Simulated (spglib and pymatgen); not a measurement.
Na3P structure problem

The cell below is in an arbitrary setting: basis, origin, orientation and order of atoms are not standard.

```
Na3P
1.0
    0.00000     0.00000    -8.76521
    4.92022     0.00000     8.76521
    7.38033    -4.26104    -8.76521
Na P
6 2
Direct
  0.62572   0.82319   0.03803
  0.28616   0.82319   0.03803
  0.11949   0.82319   0.70470
  0.12261   0.82319   0.37137
  0.45905   0.82319   0.70470
  0.62261   0.82319   0.37137
  0.78927   0.82319   0.70470
  0.95594   0.82319   0.03803
```

Find the space group, the conventional cell and the occupied Wyckoff positions.

Hexagonal, point group 6/mmm, Pearson symbol hP8; the primitive cell holds 8 atoms. Sites, in one of the equivalent choices of origin:

Space group P6₃/mmc (No. 194); a = 4.9202 Å, b = 4.9202 Å, c = 8.7652 Å, α = 90.00°, β = 90.00°, γ = 120.00°

```json
[
 {"atom": "Na", "site": "2b", "symmetry": "-6m2", "x": "0.0000", "y": "0.0000", "z": "0.2500"},
 {"atom": "Na", "site": "4f", "symmetry": "3m.", "x": "0.6667", "y": "0.3333", "z": "0.0802"},
 {"atom": "P", "site": "2c", "symmetry": "-6m2", "x": "0.3333", "y": "0.6667", "z": "0.2500"}
]
```

Structure: Materials Project mp-1598, relaxed with DFT. (spglib and pymatgen; tolerance 0.01 Å.)
